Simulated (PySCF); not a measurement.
Gas-phase reaction: 6 HBr + 2 B → 2 BBr3 + 3 H2

Computed with PySCF and rigid-rotor harmonic-oscillator thermochemistry at 1 bar. † marks an energy on the PBE0/def2-TZVP geometry and frequencies; other levels use their own. 6-31G* has spherical d functions here. Open shells (unrestricted): B (multiplicity 2); the rest are closed-shell singlets. Spin-orbit splitting is ignored; it lowers the true energy and changes the entropy of B. B3LYP is the form with VWN-RPA correlation. Br: all electrons, no relativistic terms.

HF/def2-TZVP† gives ΔH°(298 K) = -1081 kJ.

### Question
What do HF/6-31G*, PBE/def2-SVP, B3LYP/6-31G* give?

### Answer
HF/6-31G*: -1141 kJ; PBE/def2-SVP: -1432 kJ; B3LYP/6-31G*: -1374 kJ. For scale, ΔH°(298 K) is -1081 kJ at this level, -1358 kJ at ωB97M-V/def2-TZVP†, and runs from -1707 to -1081 kJ over the 20 levels computed.
